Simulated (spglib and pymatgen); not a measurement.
**NbVB$_{4}$ in P6/mmm**

Space group P6/mmm (No. 191); a = 3.0551 Å, b = 3.0551 Å, c = 6.3630 Å, α = 90.00°, β = 90.00°, γ = 120.00°

```json
[
 {"atom": "Nb", "site": "1a", "symmetry": "6/mmm", "x": "0.0000", "y": "0.0000", "z": "0.0000"},
 {"atom": "V", "site": "1b", "symmetry": "6/mmm", "x": "0.0000", "y": "0.0000", "z": "0.5000"},
 {"atom": "B", "site": "4h", "symmetry": "3m.", "x": "0.3333", "y": "0.6667", "z": "0.2659"}
]
```

### Question
Generate every atomic position in the conventional cell.

### Answer
6 atoms, in fractional coordinates:

| atom | x | y | z |
|---|---|---|---|
| Nb | 0.0000 | 0.0000 | 0.0000 |
| V | 0.0000 | 0.0000 | 0.5000 |
| B | 0.3333 | 0.6667 | 0.2659 |
| B | 0.3333 | 0.6667 | 0.7341 |
| B | 0.6667 | 0.3333 | 0.2659 |
| B | 0.6667 | 0.3333 | 0.7341 |

Coordinates from mp-1220351 of the Materials Project (computed, not measured). (spglib and pymatgen; tolerance 0.01 Å.)
